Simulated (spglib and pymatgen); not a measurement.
**Ca$_{4}$H$_{12}$Rh$_{3}$: one structure**

```
Ca4H12Rh3
1.0
   -3.63525     3.63525     3.63525
    3.63525    -3.63525     3.63525
    3.63525     3.63525    -3.63525
Ca H Rh
4 12 3
Direct
  0.00000   0.00000   0.50000
  0.00000   0.50000   0.00000
  0.50000   0.50000   0.50000
  0.50000   0.00000   0.00000
  0.73282   0.73282   0.00000
  0.26718   0.26718   0.00000
  0.00000   0.73282   0.73282
  0.00000   0.26718   0.26718
  0.73282   0.00000   0.73282
  0.26718   0.00000   0.26718
  0.75000   0.25000   0.50000
  0.25000   0.75000   0.50000
  0.50000   0.75000   0.25000
  0.50000   0.25000   0.75000
  0.25000   0.50000   0.75000
  0.75000   0.50000   0.25000
  0.00000   0.50000   0.50000
  0.50000   0.00000   0.50000
  0.50000   0.50000   0.00000
```

**Question.** Give the reciprocal lattice vectors (with 2π) and the volume of the Brillouin zone.

**Answer.** rows in 1/Å:
```
0.0000  0.8642  0.8642
0.8642  0.0000  0.8642
0.8642  0.8642  0.0000
```

Zone volume 1.291 Å⁻³.

**Question.** How many irreducible k-points remain of a Γ-centred 8×8×8 mesh, with time reversal?

**Answer.** 29 of 512.

**Question.** Which high-symmetry points and path would a band plot use?

**Answer.** This is not unique; one that fits is the path of Hinuma et al. (seekpath, lattice type cI1): Γ–H, H–N, N–Γ, Γ–P, P–H, P–N.

| point | k1 | k2 | k3 |
|---|---|---|---|
| Γ | 0.0000 | 0.0000 | 0.0000 |
| H | 0.5000 | -0.5000 | 0.5000 |
| N | 0.0000 | 0.0000 | 0.5000 |
| P | 0.2500 | 0.2500 | 0.2500 |

The structure is the DFT-relaxed one (GGA, GGA+U or r2SCAN) of Materials Project entry mp-697126. By spglib and pymatgen, symprec 0.01 Å.
